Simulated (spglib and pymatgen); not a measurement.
**Er2NiGe6: a form to analyse**

This cell was written in a non-standard basis with a shifted origin.

```xyz
9
Lattice="-1.1840 -0.9945 -10.7497 2.7201 0.5837 -21.5471 3.8396 -1.2372 -0.3085" Properties=species:S:1:pos:R:3 pbc="T T T"
Er     2.2049    -0.8305   -29.2548
Er     2.5823    -1.4444   -22.0953
Ge     3.9979    -1.2428   -31.8154
Ge     3.0129    -2.1447   -13.9269
Ge     2.8815    -1.9309   -16.4203
Ge     4.2405    -1.6374   -27.2130
Ge     0.8019    -1.0525   -19.2968
Ge     4.3730    -1.8528   -24.7004
Ni     1.1574    -1.6308   -12.5514
```

Q: Determine the space group and list the independent atoms.

A: Orthorhombic, point group mm2, Pearson symbol oS18; the primitive cell holds 9 atoms. Sites, in one of the equivalent choices of origin:

Space group Amm2 (No. 38); a = 4.0458 Å, b = 4.0178 Å, c = 21.3459 Å, α = 90.00°, β = 90.00°, γ = 90.00°

| atom | site | symmetry | x | y | z |
|---|---|---|---|---|---|
| Er | 2b | mm2 | 0.5000 | 0.5000 | 0.2768 |
| Er | 2b | mm2 | 0.5000 | 0.5000 | 0.6139 |
| Ni | 2a | mm2 | 0.0000 | 0.0000 | 0.5560 |
| Ge | 2b | mm2 | 0.5000 | 0.5000 | 0.9985 |
| Ge | 2b | mm2 | 0.5000 | 0.5000 | 0.8811 |
| Ge | 2a | mm2 | 0.0000 | 0.0000 | 0.9985 |
| Ge | 2a | mm2 | 0.0000 | 0.0000 | 0.8802 |
| Ge | 2a | mm2 | 0.0000 | 0.0000 | 0.6635 |
| Ge | 2a | mm2 | 0.0000 | 0.0000 | 0.2384 |

The structure is the DFT-relaxed one (GGA, GGA+U or r2SCAN) of Materials Project entry mp-1206391. (spglib and pymatgen; tolerance 0.01 Å.)
